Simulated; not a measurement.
Input file for the program: R-B97M-V/def2-TZVPP on C3H8S (SMILES CCCS).

Input for the program:
```yaml
crystal:
  periodic: [false, false, false]
  atoms:
    - {symbol: C, position_ang: [-1.25557761, 0.84641350, 0.36150613]}
    - {symbol: C, position_ang: [-0.61134702, -0.53456454, 0.27263412]}
    - {symbol: C, position_ang: [0.90777222, -0.50562685, 0.13571006]}
    - {symbol: S, position_ang: [1.67356003, 0.20852998, 1.64637619]}
    - {symbol: H, position_ang: [-0.92198096, 1.38846966, 1.24729608]}
    - {symbol: H, position_ang: [-2.34256994, 0.76506129, 0.40878368]}
    - {symbol: H, position_ang: [-1.00131085, 1.45242763, -0.51128199]}
    - {symbol: H, position_ang: [-1.00823271, -1.06633791, -0.59722147]}
    - {symbol: H, position_ang: [-0.88086886, -1.13010188, 1.14926532]}
    - {symbol: H, position_ang: [1.29153644, -1.51598818, 0.00202460]}
    - {symbol: H, position_ang: [1.19874548, 0.09647265, -0.72604612]}
    - {symbol: H, position_ang: [2.95027378, -0.00475537, 1.29041435]}
basis:
  gaussian:
    orbitals: def2-TZVPP
hamiltonian:
  xc: {name: B97M-V}
scf: {lower_state_search: off}
```

Predict the final total energy.

-517.2849 hartree.

How many basis functions does it have, and what does it roughly cost on one machine?

247 functions; very roughly 7 core-seconds.
